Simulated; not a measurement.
DFT, PBE, plane waves, the program's default PAW files: ZrSi2, atoms displaced (from the phase in space group 63, mp-1515) (Si4Zr2), 6 atoms. Basis and mesh were picked for this test and aren't claimed converged.

- cell: 7.66, 7.66, 3.67 Å; 90, 90, 152.2°
- distance to the nearest atom: 2.37 to 2.70 Å
- task: md
- k mesh: 4×4×4
- hamiltonian.xc: pbe
- kind of files: paw
- scf.occupations.method: fermi_dirac
- scf.occupations.width: 0.05 eV
- output.forces: true
- md.timestep: 1 fs
- md.n_steps: 12
- md.ensemble: nve
- md.temperature: 300 K
- md.initial_velocities: maxwell_boltzmann
- md.seed: 7
- binding of workers (--pin): off
- k-point pools (--kpoint-pools): 1
- memory maximum (--max-ram): 8GiB
- accuracy: medium (default)
- basis.precision: auto (default)
- basis.xc_grid: 2 (default)
- scf.mixing.preconditioner: auto (default)
- scf.convergence.dr2_threshold: 6e-09 (default)
- scf.lower_state_search: light (default)
- k-points after symmetry: 36
- bands at the start: 26
- electrons: 40
- plane waves at Γ: 1975
- cutoff (eV): 420
- FFT grid: 25×54×25
- symmetry operations: 1

One run each.

All on 4 threads. Base settings, kept where nothing else is said: scf.eigensolver.kind = auto (default), scf.mixing.algorithm = auto (default) (md.density_extrapolation not set). The settings tried:
- scf.mixing.algorithm = broyden
- scf.mixing.algorithm = anderson
- md.density_extrapolation = none
- md.density_extrapolation = transplant
- scf.eigensolver.kind = davidson
- md.density_extrapolation = second_order
- the base settings

**Question.** Name the extremes by SCF iterations (all cycles of the run, searches included): fewest, most, and any that don't converge.

**Answer.** Fewest SCF iterations (all cycles of the run, searches included): md.density_extrapolation = second_order (36). Most among those that reach the base run's result: md.density_extrapolation = none (84). All converged.

```json
[
 {"setting": "md.density_extrapolation = second_order", "SCF iterations (all cycles of the run, searches included)": "36", "applications of H to a band": "112394", "end": "converged"},
 {"setting": "the base settings", "SCF iterations (all cycles of the run, searches included)": "55", "applications of H to a band": "127107", "end": "converged"},
 {"setting": "scf.mixing.algorithm = broyden", "SCF iterations (all cycles of the run, searches included)": "57", "applications of H to a band": "130397", "end": "converged"},
 {"setting": "scf.mixing.algorithm = anderson", "SCF iterations (all cycles of the run, searches included)": "58", "applications of H to a band": "135132", "end": "converged"},
 {"setting": "md.density_extrapolation = transplant", "SCF iterations (all cycles of the run, searches included)": "59", "applications of H to a band": "147479", "end": "converged"},
 {"setting": "scf.eigensolver.kind = davidson", "SCF iterations (all cycles of the run, searches included)": "63", "applications of H to a band": "204264", "end": "converged"},
 {"setting": "md.density_extrapolation = none", "SCF iterations (all cycles of the run, searches included)": "84", "applications of H to a band": "163684", "end": "converged"}
]
```

An iteration's cost differs between solvers, so these counts don't give the time.

Keys are those of the program.
